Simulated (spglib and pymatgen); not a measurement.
```cif
data_Bi8Ni4Ti16
_chemical_formula_sum 'Ti16 Ni4 Bi8'
_space_group_name_H-M_alt 'I4/mcm'
_space_group_IT_number 140
_space_group_name_Hall '-I 4 2c'
_cell_length_a 10.66036
_cell_length_b 10.66036
_cell_length_c 4.78205
_cell_angle_alpha 90.000
_cell_angle_beta 90.000
_cell_angle_gamma 90.000
loop_
_atom_site_label
_atom_site_type_symbol
_atom_site_symmetry_multiplicity
_atom_site_Wyckoff_symbol
_atom_site_fract_x
_atom_site_fract_y
_atom_site_fract_z
_atom_site_occupancy
Ti1 Ti 16 k 0.08034 0.19611 0.00000 1
Ni1 Ni 4 a 0.00000 0.00000 0.25000 1
Bi1 Bi 8 h 0.35795 0.14205 0.00000 1
```

Question: Describe the stacking of atomic layers parallel to (001) and the surface mesh of an ideal cut.

Answer: Surface mesh 10.660 Å × 10.660 Å, angle 90.0°, area 113.64 Å². The stacking repeats (up to a lateral shift) every 2.391 Å. Layers (atoms within 0.1 Å grouped), per mesh:

```json
[
 {"layer": "1", "height (Å)": "0.00", "atoms": "Ni2", "gap to next (Å)": "1.20"},
 {"layer": "2", "height (Å)": "1.20", "atoms": "Bi4 Ti8", "gap to next (Å)": "1.20"}
]
```

The structure is the DFT-relaxed one (GGA, GGA+U or r2SCAN) of Materials Project entry mp-571457. (spglib and pymatgen; tolerance 0.01 Å.)
